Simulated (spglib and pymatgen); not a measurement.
**YNiO$_{3}$: a form to analyse**

```yaml
crystal:
  lattice:
    - [5.50627, 0.00000, 0.00000]
    - [0.00000, 7.38760, 0.00000]
    - [0.00000, 0.00000, 5.16371]
  atoms:
    - { symbol: Y, position: [0.42703, 0.75000, 0.48102] }
    - { symbol: Y, position: [0.57297, 0.25000, 0.51898] }
    - { symbol: Y, position: [0.07297, 0.25000, 0.98102] }
    - { symbol: Y, position: [0.92703, 0.75000, 0.01898] }
    - { symbol: Ni, position: [0.50000, 0.00000, 0.00000] }
    - { symbol: Ni, position: [0.00000, 0.00000, 0.50000] }
    - { symbol: Ni, position: [0.00000, 0.50000, 0.50000] }
    - { symbol: Ni, position: [0.50000, 0.50000, 0.00000] }
    - { symbol: O, position: [0.30309, 0.45033, 0.69567] }
    - { symbol: O, position: [0.69691, 0.54967, 0.30433] }
    - { symbol: O, position: [0.19691, 0.54967, 0.19567] }
    - { symbol: O, position: [0.80309, 0.45033, 0.80433] }
    - { symbol: O, position: [0.80309, 0.04967, 0.80433] }
    - { symbol: O, position: [0.19691, 0.95033, 0.19567] }
    - { symbol: O, position: [0.69691, 0.95033, 0.30433] }
    - { symbol: O, position: [0.30309, 0.04967, 0.69567] }
    - { symbol: O, position: [0.47212, 0.25000, 0.09856] }
    - { symbol: O, position: [0.52788, 0.75000, 0.90144] }
    - { symbol: O, position: [0.02788, 0.75000, 0.59856] }
    - { symbol: O, position: [0.97212, 0.25000, 0.40144] }
```

Q: Compute the reciprocal basis b1, b2, b3 (a_i·b_j = 2π δ_ij).

A: rows in 1/Å:
```
1.1411  0.0000  0.0000
0.0000  0.8505  0.0000
0.0000  0.0000  1.2168
```

Zone volume 1.181 Å⁻³.

Q: Reduce the Γ-centred 4×3×5 Monkhorst–Pack mesh by symmetry and time reversal: how many points are left?

A: 18 of 60.

Structure: Materials Project mp-19242, relaxed with DFT. By spglib and pymatgen, symprec 0.01 Å.
